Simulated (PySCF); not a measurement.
Gas-phase reaction: 6 WOF4 ⇌ 4 WF6 + W2O6

Computed with PySCF (xtb for GFN2) and rigid-rotor harmonic-oscillator thermochemistry at 1 bar. † marks an energy on the PBE0/def2-TZVP geometry and frequencies; other levels use their own. MP2 freezes the core. All species are closed-shell singlets. W: scalar-relativistic def2 core potential, no spin-orbit coupling. W2O6: computed as isolated molecules; such fragments, hydroxides, amides, oligomers or adducts are transient or little studied in the gas. MP2 isn't extrapolated to the basis-set limit; its ΔH°(298 K) is 408.7 kJ in def2-SVP and 372.7 kJ in def2-TZVPP. The harmonic model lacks anharmonicity and excited electronic states, which grow with temperature; levels with a mode under 35 cm⁻¹ are left out. Soft modes under 120 cm⁻¹ make the harmonic entropy rough for WOF4, W2O6.

ΔH° and ΔS° at 298 K: GFN2-xTB -267 kJ, -182 J/K; M06-2X/def2-TZVP† 307 kJ, -238 J/K; MP2/def2-SVP† 409 kJ, -238 J/K; PBE/def2-TZVP† 259 kJ, -238 J/K; PBE0/def2-QZVP† 287 kJ, -238 J/K.

### Question
With the heat capacities included, give log10 K (1 bar) at 1000, 1400, 1800, 2000, 2500 K from GFN2-xTB, M06-2X/def2-TZVP†, MP2/def2-SVP†, PBE/def2-TZVP†, PBE0/def2-QZVP†.

### Answer
| T (K) | GFN2-xTB | M06-2X/def2-TZVP† | MP2/def2-SVP† | PBE/def2-TZVP† | PBE0/def2-QZVP† |
|---|---|---|---|---|---|
| 1000 | 5.1 | -28.0 | -33.3 | -25.5 | -27.0 |
| 1400 | 1.4 | -23.2 | -27.0 | -21.4 | -22.5 |
| 1800 | -0.6 | -20.5 | -23.4 | -19.1 | -19.9 |
| 2000 | -1.2 | -19.5 | -22.2 | -18.3 | -19.0 |
| 2500 | -2.4 | -17.8 | -19.9 | -16.8 | -17.3 |
